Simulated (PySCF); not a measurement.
NaH, SMILES [NaH].

Coordinates come from a B3LYP-D3(BJ)/def2-TZVPD optimisation.

All values below come from TDDFT-PBE/def2-TZVPD in PySCF.

Vertical excitations; the highest root listed may be one member of a degenerate set.  State labels are in the subgroup C2v.

```json
[
 {"state": "S1", "symmetry": "A1", "energy (eV)": "3.11", "λ (nm)": "399", "f": "0.192", "main pairs": "HOMO→LUMO 94 %"},
 {"state": "S2", "symmetry": "B1", "energy (eV)": "3.88", "λ (nm)": "319", "f": "0.195", "main pairs": "HOMO→LUMO+1 (degenerate set)"},
 {"state": "S3", "symmetry": "B2", "energy (eV)": "3.88", "λ (nm)": "319", "f": "0.195", "main pairs": "HOMO→LUMO+2 (degenerate set)"},
 {"state": "S4", "symmetry": "A1", "energy (eV)": "4.90", "λ (nm)": "253", "f": "0.013", "main pairs": "HOMO→LUMO+3 80 %"},
 {"state": "S5", "symmetry": "A1", "energy (eV)": "5.02", "λ (nm)": "247", "f": "0.028", "main pairs": "HOMO→LUMO+4 88 %"},
 {"state": "S6", "symmetry": "B2", "energy (eV)": "5.12", "λ (nm)": "242", "f": "0.047", "main pairs": "HOMO→LUMO+6 (degenerate set)"},
 {"state": "S7", "symmetry": "B1", "energy (eV)": "5.12", "λ (nm)": "242", "f": "0.047", "main pairs": "HOMO→LUMO+5 (degenerate set)"},
 {"state": "S8", "symmetry": "A1", "energy (eV)": "6.69", "λ (nm)": "185", "f": "0.079", "main pairs": "HOMO→LUMO+7 90 %"},
 {"state": "S9", "symmetry": "B1", "energy (eV)": "8.54", "λ (nm)": "145", "f": "0.112", "main pairs": "HOMO→LUMO+11, HOMO→LUMO+8 (degenerate set)"},
 {"state": "S10", "symmetry": "B2", "energy (eV)": "8.54", "λ (nm)": "145", "f": "0.112", "main pairs": "HOMO→LUMO+12, HOMO→LUMO+9 (degenerate set)"},
 {"state": "T1", "symmetry": "A1", "energy (eV)": "1.99", "λ (nm)": "622", "f": "0", "main pairs": "HOMO→LUMO 99 %"},
 {"state": "T2", "symmetry": "B1", "energy (eV)": "3.61", "λ (nm)": "343", "f": "0", "main pairs": "HOMO→LUMO+1 (degenerate set)"},
 {"state": "T3", "symmetry": "B2", "energy (eV)": "3.61", "λ (nm)": "343", "f": "0", "main pairs": "HOMO→LUMO+2 (degenerate set)"},
 {"state": "T4", "symmetry": "A1", "energy (eV)": "4.53", "λ (nm)": "274", "f": "0", "main pairs": "HOMO→LUMO+3 92 %"}
]
```
Triplets are in the Tamm–Dancoff approximation, which puts them higher than full response would, so one can lie above its singlet here.
